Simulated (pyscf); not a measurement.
H₂N–AlH–NH₂ + H₃C–SiH₂–SiH₃ → H₃C–Al(NH₂)–NH₂ + disilane (H₃Si–SiH₃) (four-centre exchange; singlet surface; Al–H, C–Si broken, Al–C, H–Si formed). Single points on ωB97X-D3(BJ)/def2-SVP structures (PySCF, gas phase). Energies in eV from the separated reactants.

| level | barrier | reaction energy |
|---|---|---|
| PBE/def2-TZVP | 1.19 | -0.04 |
| B3LYP-D3(BJ)/def2-TZVP | 1.24 | -0.03 |
| PBE0-D3(BJ)/def2-TZVP | 1.03 | -0.03 |
| M06-2X/def2-TZVP | ? | -0.09 |
| ωB97M-D3(BJ)/def2-TZVP | 1.19 | -0.03 |
| HF/def2-TZVP | ? | ? |

Fill in the missing entries.


- M06-2X/def2-TZVP, barrier: 1.12
- HF/def2-TZVP, barrier: 2.11
- HF/def2-TZVP, reaction energy: -0.02

The functionals in the table span 0.21 eV in this barrier, from PBE0-D3(BJ) to B3LYP-D3(BJ). On the product side the descent ends in a complex (not fully relaxed), 0.23 eV under the separated species and 1.24 eV under the saddle at ωB97X-D3(BJ)/def2-TZVP. At the saddle there is also a short Al–Si contact that neither side keeps. At ωB97X-D3(BJ)/def2-TZVP the barrier from the zero used here is 0.99 eV. This is the saddle that the search found; another between the same sides may lie lower.
